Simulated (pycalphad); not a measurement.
Source of the numbers: pycalphad with the COST 507 light-alloy database (1999); pressure 1 atm. The data set is of 1999 and partly superseded. Phase fractions are per mole of atoms.

Problem. Give the equilibrium state of Ti-0.61Ta (at.%) at 857 °C.

Solution. hcp, fraction 0.997, with 0.61 Ta at.%; bcc, fraction 0.003, with 1.6 Ta at.%.
